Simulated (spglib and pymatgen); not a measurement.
Simulated powder pattern, Cu Kα1, λ = 1.54056 Å (kinematic, ideal powder, no thermal factors, no anomalous dispersion; the 14 strongest lines at most, above 1 %, up to 2θ = 90°):

| 2θ (°) | I/Imax (%) |
|---|---|
| 19.69 | 33 |
| 32.51 | 28 |
| 33.18 | 41 |
| 38.08 | 63 |
| 38.78 | 28 |
| 38.99 | 56 |
| 39.99 | 56 |
| 41.00 | 100 |
| 42.61 | 48 |
| 61.42 | 15 |
| 61.72 | 16 |
| 63.81 | 28 |
| 69.65 | 47 |
| 83.73 | 14 |

### Question
Which structure gives this pattern?
A. Ce(SiOs)2, I4/mmm (No. 139), a = b = 4.2086 Å, c = 9.7386 Å, α = β = γ = 90.00°
B. Ce(GeRu)2, I4/mmm (No. 139), a = b = 4.2719 Å, c = 9.9677 Å, α = β = γ = 90.00°
C. CeRu3C, Pm-3m (No. 221), a = b = c = 4.1594 Å, α = β = γ = 90.00°
D. CeOsRu, Imma (No. 74), a = 5.0402 Å, b = 5.5040 Å, c = 7.8414 Å, α = β = γ = 90.00°

### Answer
D, CeOsRu, Imma (No. 74), a = 5.0402 Å, b = 5.5040 Å, c = 7.8414 Å, α = β = γ = 90.00°

Other candidates: Ce(SiOs)2, DFT-relaxed, Materials Project mp-4767; Ce(GeRu)2, DFT-relaxed, Materials Project mp-22343; CeRu3C, DFT-relaxed, Materials Project mp-1206127.

Coordinates from mp-1226566 of the Materials Project (computed, not measured). By spglib and pymatgen, symprec 0.01 Å.
